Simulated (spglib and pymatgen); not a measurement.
```cif
data_Na8O10W2
_chemical_formula_sum 'Na8 W2 O10'
_space_group_name_H-M_alt 'P-1'
_space_group_IT_number 2
_space_group_name_Hall '-P 1'
_cell_length_a 5.62317
_cell_length_b 5.64614
_cell_length_c 8.41610
_cell_angle_alpha 101.415
_cell_angle_beta 109.169
_cell_angle_gamma 102.053
loop_
_atom_site_label
_atom_site_type_symbol
_atom_site_symmetry_multiplicity
_atom_site_Wyckoff_symbol
_atom_site_fract_x
_atom_site_fract_y
_atom_site_fract_z
_atom_site_occupancy
Na1 Na 2 i 0.30660 0.51350 0.09610 1
Na2 Na 2 i 0.12150 0.50870 0.70730 1
Na3 Na 2 i 0.69660 0.00150 0.39720 1
Na4 Na 1 h 0.50000 0.50000 0.50000 1
Na5 Na 1 d 0.50000 0.00000 0.00000 1
W1 W 2 i 0.10230 0.00310 0.20740 1
O1 O 2 i 0.24160 0.21400 0.84390 1
O2 O 2 i 0.09260 0.22140 0.40260 1
O3 O 2 i 0.43720 0.22150 0.24170 1
O4 O 2 i 0.92220 0.19370 0.03700 1
O5 O 2 i 0.26060 0.78850 0.31690 1
```

Q: Treat the ions as point charges Na +1, W +6, O -2: what are the Madelung potentials and the lattice sum per formula unit?

A: Ewald energy -328.27 eV per Na4WO5 (-31673 kJ/mol). Potentials: Na (2i at 0.307, 0.514, 0.096) -13.25 V, Na (2i at 0.122, 0.509, 0.707) -14.13 V, Na (2i at 0.697, 0.002, 0.397) -13.96 V, Na (1h) -14.70 V, Na (1d) -12.76 V, W (2i) -57.29 V, O (2i at 0.242, 0.214, 0.844) 24.96 V, O (2i at 0.093, 0.221, 0.403) 24.77 V, O (2i at 0.437, 0.222, 0.242) 24.60 V, O (2i at 0.922, 0.194, 0.037) 29.32 V, O (2i at 0.261, 0.788, 0.317) 25.20 V (zero of potential: the cell average). This is the point-charge term alone, without repulsion, polarisation or covalency.

Structure: Materials Project mp-19334, relaxed with DFT. By spglib and pymatgen, symprec 0.01 Å.
